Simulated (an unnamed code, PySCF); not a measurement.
This triplet lies 0.14 eV below the relaxed singlet at the level composite: frozen-core CCSD(T) with HF/cc-pVQZ and the correlation energy extrapolated as X^-3 from cc-pVTZ and cc-pVQZ, plus CCSDT(Q) minus CCSD(T) in cc-pVDZ // PBE0-D3(BJ)/def2-TZVP (unnamed code).

Cartesian coordinates (Å):
SMILES: [CH]C
```xyz
6

C      0.9755     0.3983    -0.0676
C     -0.4273     0.0096    -0.0072
H      1.9128    -0.1277     0.0490
H     -0.6797    -0.7492    -0.7618
H     -1.0798     0.8698    -0.1878
H     -0.7015    -0.4009     0.9753
```
Charge 0, spin multiplicity 3.

Task: Predict the dipole moment, total energy and highest occupied spin orbital from PBE0-D3(BJ)/def2-TZVP run with PySCF 2.14.0.

Result: 
- dipole moment: 0.92 D
- total energy: -2133.55 eV
- highest occupied spin orbital: -6.10 eV
